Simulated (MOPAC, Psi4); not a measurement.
AM1 against SAPT0 for weakly bound pairs: interaction energy at the lowest point of the other level's approach curve.

Values in kJ/mol, from MOPAC and Psi4. Where two bases are given, the first is that of AM1. SAPT0 is a level with its own limits. The orientations were chosen at GFN2-xTB, which favours that level's own wells.

| system | basis | AM1 | SAPT0 | AM1 − SAPT0 |
|---|---|---|---|---|
| FB(F)F.FC(F)F singlet | — / jun-cc-pVDZ | 6.1 | -5.6 | 11.7 |
| CO.O=C=O singlet | — / jun-cc-pVDZ | -2.2 | -8.1 | 5.8 |
| CC.FF singlet | — / jun-cc-pVDZ | 1.1 | -0.7 | 1.8 |
| CCl.Cl singlet | — / jun-cc-pVDZ | -5.1 | -10.4 | 5.3 |
| C=O.O=S=O singlet | — / jun-cc-pVDZ | -7.4 | -19.8 | 12.4 |
| C.CC#N singlet | — / jun-cc-pVDZ | 0.8 | -2.6 | 3.4 |
| [GeH4].[SiH4] singlet | — / jun-cc-pVDZ | -0.5 | -0.8 | 0.3 |
| c1ccsc1.c1ccsc1 singlet | — / jun-cc-pVDZ | 6.6 | -9.3 | 15.9 |
| CC.ClB(Cl)Cl singlet | — / jun-cc-pVDZ | 1.7 | -3.5 | 5.3 |
| ClB(Cl)Cl.[SiH4] singlet | — / jun-cc-pVDZ | 0.1 | -3.3 | 3.4 |

The mean difference from SAPT0 is 6.5 kJ/mol (median 5.3) and the mean absolute one 6.5 kJ/mol (median 5.3); AM1 lies above in 10 and below in 0 of 10 cases. It is closest for [GeH4].[SiH4] singlet (0.3), CC.FF singlet (1.8), ClB(Cl)Cl.[SiH4] singlet (3.4) and furthest off for c1ccsc1.c1ccsc1 singlet (15.9), C=O.O=S=O singlet (12.4), FB(F)F.FC(F)F singlet (11.7).
